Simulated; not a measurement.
Gas-phase reaction (SMILES): [Br][Ge]([Br])([Br])[Br] [tetrabromogermane] → [Br][Ge]([Br])[Br] + Br atom; the Br-Ge bond at the site shown breaks (other sites are not compared here).

Each molecule is optimised on its own at B3LYP-D3(BJ)/def2-TZVP. Valence correlation only, unless marked. UHF or UKS for open shells. Spin-orbit coupling is left out. The frozen core is the preceding noble-gas configuration, with the filled d and f shells of earlier blocks. Non-relativistic. CBS marks a two-point X^-3 extrapolation of the correlation energy; Hartree-Fock from the larger set. Thermal terms are rigid-rotor harmonic-oscillator values from B3LYP-D3(BJ) frequencies at 298.15 K and 1 atm. 1 Eh = 627.5095 kcal/mol. Atoms have translation alone.

```json
[
 {"species": "[Br][Ge]([Br])([Br])[Br]", "E, CCSD(T)/CBS(cc-pVTZ,cc-pVQZ) (Eh)": "-12366.43504", "E, PBE-D3(BJ)/def2-TZVPD (unnamed code + dftd3) (Eh)": "-12371.96289", "H - E (Eh)": "0.01301"},
 {"species": "[Br][Ge]([Br])[Br]", "E, CCSD(T)/CBS(cc-pVTZ,cc-pVQZ) (Eh)": "-9793.67307", "E, PBE-D3(BJ)/def2-TZVPD (unnamed code + dftd3) (Eh)": "-9798.12223", "H - E (Eh)": "0.00990"},
 {"species": "Br atom", "E, CCSD(T)/CBS(cc-pVTZ,cc-pVQZ) (Eh)": "-2572.63391", "E, PBE-D3(BJ)/def2-TZVPD (unnamed code + dftd3) (Eh)": "-2573.72119", "H - E (Eh)": "0.00236"}
]
```

Problem. Work out ΔE and ΔH at 298.15 K at the first level, then ΔH at the second.

Solution. 
1. ΔE = [(-9793.67307) + (-2572.63391)] - [(-12366.43504)] = 0.12806 Eh = 80.4 kcal/mol at CCSD(T)/CBS(cc-pVTZ,cc-pVQZ).
2. The terms H - E add up to -0.00075 Eh, so ΔH = (0.12806 + (-0.00075))×627.5095 = 79.9 kcal/mol.
3. At PBE-D3(BJ)/def2-TZVPD the same steps give ΔE = 75.0 and ΔH = 74.5 kcal/mol, a shift of -5.4 from the first level.
4. These values are not checked against measurement here, since the tables used lack a sound gas-phase enthalpy of formation for at least one species.
